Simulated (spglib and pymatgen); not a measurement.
# NaErSe₂ in R-3m

Space group R-3m, hexagonal axes (No. 166); a = b = 4.082 Å, c = 20.762 Å, α = β = 90.00°, γ = 120.00°

```json
[
 {"atom": "Na", "site": "3b", "symmetry": "-3m", "x": "0.0000", "y": "0.0000", "z": "0.5000"},
 {"atom": "Er", "site": "3a", "symmetry": "-3m", "x": "0.0000", "y": "0.0000", "z": "0.0000"},
 {"atom": "Se", "site": "6c", "symmetry": "3m", "x": "0.0000", "y": "0.0000", "z": "0.2570"}
]
```

Q: Decompose the zone-centre vibrations into irreducible representations and say which are IR or Raman active.

A: Point group -3m, 4 atoms in the primitive cell, 12 modes. Γ = A1g + Eg + 3A2u + 3Eu. Acoustic: A2u + Eu. IR active: 2A2u + 2Eu. Raman active: A1g + Eg. Silent: none. (Labels as in phonopy's character tables, standard setting.)

Q: State what symmetry allows for the dielectric, piezoelectric and elastic tensors.

A: 
```
Quantity                                                                                              Result
------------------------  ----------------------------------------------------------------------------------
Point group                                                                                              -3m
Centre of inversion                                                                                      yes
Chiral (Sohncke) group                                                                                    no
Spontaneous polarisation                                                                           forbidden
Dielectric tensor                                                      2 independent; non-zero ε11, ε22, ε33
Piezoelectric tensor                                                                                all zero
Elastic tensor            6 independent; non-zero C11, C12, C13, C14, C22, C23, C24, C33, C44, C55, C56, C66
```

(Cartesian frame: a along x, b in the xy plane; Voigt indices.)

Structure: Materials Project mp-8584, relaxed with DFT. (spglib and pymatgen; tolerance 0.01 Å.)
